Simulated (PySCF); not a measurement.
Gas-phase reaction: 2 H2CSiH2 + 2 (CH3)2Si ⇌ i-Si4H10 + 2 C3H5 (allyl)

Energies from PySCF, thermal terms from the rigid-rotor harmonic-oscillator model, ideal gas at 1 bar. † marks an energy on the PBE0/def2-TZVP geometry and frequencies. CCSD(T) freezes the core. Open shells (unrestricted): C3H5 (allyl) (multiplicity 2); the rest are closed-shell singlets. H2CSiH2, (CH3)2Si: computed as isolated molecules; such fragments, hydroxides, amides, oligomers or adducts are transient or little studied in the gas. CCSD(T) isn't extrapolated to the basis-set limit. Warning, spin contamination: C3H5 (allyl) (CCSD(T)/def2-SVP†, HF/def2-TZVP†).

CCSD(T)/def2-SVP† gives ΔH°(298 K) = -228 kJ.

Question: What do HF/def2-TZVP†, LDA/def2-TZVP†, PBE/def2-TZVP† give?

Answer: HF/def2-TZVP†: -387 kJ; LDA/def2-TZVP†: -204 kJ; PBE/def2-TZVP†: -221 kJ. For scale, ΔH°(298 K) is -228 kJ at this level, -182 kJ at ωB97M-V/def2-TZVP†, and runs from -405 to -139 kJ over the 17 levels computed.
